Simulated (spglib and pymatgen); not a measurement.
The cell below is in an arbitrary setting: basis, origin, orientation and order of atoms are not standard.

```
CELL_PARAMETERS angstrom
     -7.73853     7.76333   -13.12340
     -0.02826     0.00000    13.12340
      0.00000     7.76333     0.00000
ATOMIC_POSITIONS crystal
  Ag 0.31875 0.23653 0.25973
  Ag 0.07575 0.25053 0.25253
  Ag 0.82215 0.15463 0.75733
  Ag 0.33255 0.75263 0.74693
  Ag 0.07895 0.65673 0.74933
  Ag 0.58025 0.26733 0.75063
  Ag 0.83595 0.67073 0.24253
  Ag 0.57445 0.63993 0.25643
  S  0.10195 0.00903 0.70353
  S  0.29925 0.46433 0.25103
  S  0.60075 0.94553 0.75593
  S  0.85535 0.01203 0.25023
  S  0.79795 0.45583 0.75653
  S  0.35675 0.45143 0.69773
  S  0.05275 0.89823 0.25273
  S  0.10825 0.52283 0.19243
  S  0.85545 0.44293 0.19483
  S  0.55395 0.96173 0.30273
  S  0.60725 0.44623 0.25403
  S  0.29935 0.89523 0.30623
  S  0.54745 0.46103 0.81383
  S  0.79925 0.88673 0.81133
  S  0.35545 0.02053 0.75513
  S  0.04645 0.38443 0.75423
  Sm 0.07395 0.70333 0.25203
  Sm 0.57435 0.19743 0.26033
  Sm 0.32305 0.70323 0.25953
  Sm 0.83165 0.20403 0.25093
  Sm 0.08075 0.20393 0.74523
  Sm 0.58035 0.70983 0.75433
  Sm 0.33035 0.21003 0.75023
  Sm 0.82435 0.69723 0.75623
```

What is the symmetry of this crystal? Give space group, standard cell and sites.

Monoclinic, point group 2, Pearson symbol mP32; the primitive cell holds 32 atoms. Sites, in one of the equivalent choices of origin:

Space group P2₁ (No. 4); a = 7.7668 Å, b = 7.7633 Å, c = 13.1234 Å, α = 90.00°, β = 90.12°, γ = 90.00°

| atom | site | symmetry | x | y | z |
|---|---|---|---|---|---|
| Sm | 2a | 1 | 0.2543 | 0.0049 | 0.0039 |
| Sm | 2a | 1 | 0.0030 | 0.2570 | 0.2468 |
| Sm | 2a | 1 | 0.4966 | 0.2483 | 0.7469 |
| Sm | 2a | 1 | 0.7530 | 0.0029 | 0.4966 |
| Ag | 2a | 1 | 0.4984 | 0.2506 | 0.2015 |
| Ag | 2a | 1 | 0.0029 | 0.2532 | 0.6892 |
| Ag | 2a | 1 | 0.2448 | 0.5018 | 0.0438 |
| Ag | 2a | 1 | 0.2586 | 0.0008 | 0.5415 |
| S | 2a | 1 | 0.0299 | 0.7836 | 0.5373 |
| S | 2a | 1 | 0.4754 | 0.2278 | 0.5308 |
| S | 2a | 1 | 0.2780 | 0.0279 | 0.2196 |
| S | 2a | 1 | 0.7219 | 0.4726 | 0.2112 |
| S | 2a | 1 | 0.2206 | 0.4768 | 0.7184 |
| S | 2a | 1 | 0.2219 | 0.5329 | 0.2888 |
| S | 2a | 1 | 0.0234 | 0.2790 | 0.0315 |
| S | 2a | 1 | 0.4691 | 0.7230 | 0.0383 |

Structure: Materials Project mp-1205094, relaxed with DFT. Worked out with spglib and pymatgen to 0.01 Å.
